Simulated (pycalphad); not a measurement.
An equivalent pycalphad script:

```python
from pycalphad import Database, equilibrium, calculate, variables as v
import numpy as np
db = Database('COST507.tdb')
comps = ['MG', 'ZN', 'VA']
phases = ['HCP_A3', 'HCP_ZN', 'LAVES_C14', 'LIQUID', 'MG2ZN11', 'MG2ZN3', 'MG7ZN3', 'MGZN', 'MGZN2']
eq = equilibrium(db, comps, phases, {v.X('ZN'): 0.403, v.T: np.arange(1150, 349, -25), v.P: 101325, v.N: 1}, output=['HM', 'SM'])
```

Computed with pycalphad from the COST 507 light-alloy database (1999), at 1 atm. These are 1990s assessments: newer ones move some temperatures and phases. Phase fractions are per mole of atoms.

Results at three of the temperatures:

```
T = 1150.00 K, P = 101325 Pa, N = 1 mol of atoms
G = -73391 J/mol, H = 28405 J/mol, S = 88.52 J/(mol K)  (SER reference)
chemical potentials (J/mol): Mg -64939, Zn -85911
phase             fraction      x(Mg)      x(Zn)
LIQUID              1.0000     0.5970     0.4030
```

```
T = 925.00 K, P = 101325 Pa, N = 1 mol of atoms
G = -54309 J/mol, H = 20301 J/mol, S = 80.66 J/(mol K)  (SER reference)
chemical potentials (J/mol): Mg -46966, Zn -65185
phase             fraction      x(Mg)      x(Zn)
LIQUID              1.0000     0.5970     0.4030
```

```
T = 825.00 K, P = 101325 Pa, N = 1 mol of atoms
G = -46458 J/mol, H = 16461 J/mol, S = 76.26 J/(mol K)  (SER reference)
chemical potentials (J/mol): Mg -39603, Zn -56613
phase             fraction      x(Mg)      x(Zn)
LIQUID              1.0000     0.5970     0.4030
```

Changes of the phase set, refined by bisection:

```json
[
 {"T (K)": "738.0", "phases above": "liquid", "phases below": "LAVES_C14 + liquid"},
 {"T (K)": "691 ± 3", "phases above": "LAVES_C14 + liquid", "phases below": "liquid + MG2ZN3"},
 {"T (K)": "620.2", "phases above": "liquid + MG2ZN3", "phases below": "liquid + MGZN"},
 {"T (K)": "614.1", "phases above": "liquid + MGZN", "phases below": "MG7ZN3 + MGZN"},
 {"T (K)": "598.2", "phases above": "MG7ZN3 + MGZN", "phases below": "hcp + MGZN"}
]
```

Database names, with the compositions (at.%) that they take in these runs: LAVES_C14: Zn 66 Mg 34; MG2ZN3: Zn 60 Mg 40; MGZN: Zn 52 Mg 48; MG7ZN3: Mg 72 Zn 28.
